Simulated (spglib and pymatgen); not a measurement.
TmMgSn structure problem

```yaml
crystal:
  lattice:
    - [-2.17035, 2.17035, 7.86122]
    - [2.17035, -2.17035, 7.86122]
    - [2.17035, 2.17035, -7.86122]
  atoms:
    - { symbol: Tm, position: [0.66769, 0.66769, 0.00000] }
    - { symbol: Tm, position: [0.33231, 0.33231, 0.00000] }
    - { symbol: Mg, position: [0.00000, 0.50000, 0.50000] }
    - { symbol: Mg, position: [0.50000, 0.00000, 0.50000] }
    - { symbol: Sn, position: [0.86299, 0.86299, 0.00000] }
    - { symbol: Sn, position: [0.13701, 0.13701, 0.00000] }
```

Task: Convert this structure to an XYZ file.

Result: 
```xyz
6
Lattice="-2.1703 2.1703 7.8612 2.1703 -2.1703 7.8612 2.1703 2.1703 -7.8612" Properties=species:S:1:pos:R:3 pbc="T T T"
Tm     0.0000     0.0000    10.4977
Tm     0.0000     0.0000     5.2247
Mg     2.1703     0.0000     0.0000
Mg     0.0000     2.1703     0.0000
Sn     0.0000     0.0000    13.5683
Sn     0.0000     0.0000     2.1541
```

Coordinates from mp-1072345 of the Materials Project (computed, not measured). Worked out with spglib and pymatgen to 0.01 Å.
